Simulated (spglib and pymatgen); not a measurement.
Space group Pnnm (No. 58); a = 5.0235 Å, b = 5.1546 Å, c = 2.7871 Å, α = 90.00°, β = 90.00°, γ = 90.00°

```tsv
atom	site	symmetry	x	y	z
Li	2c	..2/m	0.0000	0.5000	0.0000
Ru	2a	..2/m	0.0000	0.0000	0.0000
O	4g	..m	0.3296	0.2482	0.0000
```

### Question
Describe the stacking of atomic layers parallel to (011) and the surface mesh of an ideal cut.

### Answer
Surface mesh 5.023 Å × 5.860 Å, angle 90.0°, area 29.44 Å². The stacking repeats (up to a lateral shift) every 2.452 Å. Layers (atoms within 0.1 Å grouped), per mesh:

```
layer  height (Å)  atoms  formal charge  gap to next (Å)
-----  ----------  -----  -------------  ---------------
1            0.00    Li2             +2             0.62
2            0.62     O2             -4             0.61
3            1.23    Ru2             +6             0.61
4            1.83     O2             -4             0.62
```

With formal charges Li +1, Ru +3, O -2: every repeat unit of whole layers carries a dipole, Tasker type III (polar); the ideal cut needs charge compensation.

The structure is the DFT-relaxed one (GGA, GGA+U or r2SCAN) of Materials Project entry mp-28254. Analysis: spglib and pymatgen, 0.01 Å.
